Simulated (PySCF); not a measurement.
Gas-phase reaction: GeF2 + Ge2H6 → GeH2F2 + 2 GeH2

Computed with PySCF and rigid-rotor harmonic-oscillator thermochemistry at 1 bar. † marks an energy on the PBE0/def2-TZVP geometry and frequencies; other levels use their own. CCSD(T) freezes the core. All species are closed-shell singlets. Ge: all electrons, no relativistic terms. GeH2F2, GeH2: computed as isolated molecules; such fragments, hydroxides, amides, oligomers or adducts are transient or little studied in the gas. CCSD(T) isn't extrapolated to the basis-set limit.

CCSD(T)/def2-TZVPP† gives ΔH°(298 K) = 320 kJ.

What do PBE0/def2-TZVP, PBE0/def2-SVP†, HF/def2-TZVP† give?

PBE0/def2-TZVP: 332 kJ; PBE0/def2-SVP†: 331 kJ; HF/def2-TZVP†: 263 kJ. For scale, ΔH°(298 K) is 320 kJ at this level, 319 kJ at ωB97M-V/def2-TZVP†, and runs from 263 to 384 kJ over the 19 levels computed.
